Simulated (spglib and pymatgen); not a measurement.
Space group P6₃/mmc (No. 194); a = b = 4.887 Å, c = 7.817 Å, α = β = 90.00°, γ = 120.00°

```tsv
atom	site	symmetry	x	y	z
Mn	4f	3m.	0.3333	0.6667	0.0618
Ga	2a	-3m.	0.0000	0.0000	0.0000
Cu	6h	mm2	0.3426	0.1713	0.2500
```

### Question
Do the factor-group analysis of the Γ-point phonons.

### Answer
Point group 6/mmm, 12 atoms in the primitive cell, 36 modes. Γ = 2A1g + A2g + 2B1g + 2E1g + 3E2g + 3A2u + B1u + 3B2u + 4E1u + 3E2u. Acoustic: A2u + E1u. IR active: 2A2u + 3E1u. Raman active: 2A1g + 2E1g + 3E2g. Silent: A2g + 2B1g + B1u + 3B2u + 3E2u. (Labels as in phonopy's character tables, standard setting.)

Coordinates from mp-1222029 of the Materials Project (computed, not measured). Worked out with spglib and pymatgen to 0.01 Å.
